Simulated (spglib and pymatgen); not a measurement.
**LaCu3(RuO3)4 structure problem**

```cif
data_Cu6La2O24Ru8
_chemical_formula_sum 'La2 Cu6 Ru8 O24'
_space_group_name_H-M_alt 'Im-3'
_space_group_IT_number 204
_space_group_name_Hall '-I 2 2 3'
_cell_length_a 7.54543
_cell_length_b 7.54543
_cell_length_c 7.54543
_cell_angle_alpha 90.000
_cell_angle_beta 90.000
_cell_angle_gamma 90.000
loop_
_atom_site_label
_atom_site_type_symbol
_atom_site_symmetry_multiplicity
_atom_site_Wyckoff_symbol
_atom_site_fract_x
_atom_site_fract_y
_atom_site_fract_z
_atom_site_occupancy
La1 La 2 a 0.00000 0.00000 0.00000 1
Cu1 Cu 6 b 0.00000 0.00000 0.50000 1
Ru1 Ru 8 c 0.25000 0.25000 0.25000 1
O1 O 24 g 0.00000 0.30614 0.17273 1
```

Question: Compute the powder pattern for Cu Kα radiation (λ = 1.54184 Å).

Answer: Simulated powder pattern, Cu Kα, λ = 1.54184 Å (kinematic, ideal powder, no thermal factors, no anomalous dispersion; the 30 strongest lines at most, above 1 %, up to 2θ = 90°):

| 2θ (°) | I/Imax (%) | hkl |
|---|---|---|
| 16.62 | 4.4 | (110) |
| 23.58 | 2.5 | (200) |
| 28.99 | 1.0 | (211) |
| 33.59 | 100 | (220) |
| 37.70 | 4.6 | (301)+(310) |
| 44.95 | 4.2 | (312)+(321) |
| 48.24 | 23 | (400) |
| 54.38 | 1.3 | (420)+(402) |
| 60.07 | 45 | (422) |
| 70.61 | 12 | (440) |
| 78.07 | 1.2 | (523)+(532) |
| 80.51 | 16 | (620)+(602) |

Coordinates from mp-680690 of the Materials Project (computed, not measured). (spglib and pymatgen; tolerance 0.01 Å.)
